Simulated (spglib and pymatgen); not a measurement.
Space group I4/mmm (No. 139); a = b = 4.743 Å, c = 11.286 Å, α = β = γ = 90.00°

| atom | site | symmetry | x | y | z |
|---|---|---|---|---|---|
| Hg | 4e | 4mm | 0.0000 | 0.0000 | 0.1150 |
| Br | 4e | 4mm | 0.0000 | 0.0000 | 0.3435 |

In the conventional cell, repeated periodically, the Br atom at (0.0000, 0.0000, 0.3435) of the first cell is replaced by Sc; no atom relaxes.

Task: What space group results, and how do the sites split?

Result: Tetragonal, point group 4mm (order 8, from 16), Pearson symbol tP8. Geometry alone; nothing is said of energy. Sites in one of the equivalent settings:

Space group P4mm (No. 99); a = b = 4.743 Å, c = 11.286 Å, α = β = γ = 90.00°

```tsv
atom	site	symmetry	x	y	z
Hg	1b	4mm	0.5000	0.5000	0.3850
Hg	1a	4mm	0.0000	0.0000	0.1150
Br	1b	4mm	0.5000	0.5000	0.1565
Sc	1a	4mm	0.0000	0.0000	0.3435
Hg	1a	4mm	0.0000	0.0000	0.8850
Hg	1b	4mm	0.5000	0.5000	0.6150
Br	1a	4mm	0.0000	0.0000	0.6565
Br	1b	4mm	0.5000	0.5000	0.8435
```

The structure is the DFT-relaxed one (GGA, GGA+U or r2SCAN) of Materials Project entry mp-23177. Analysis: spglib and pymatgen, 0.01 Å.
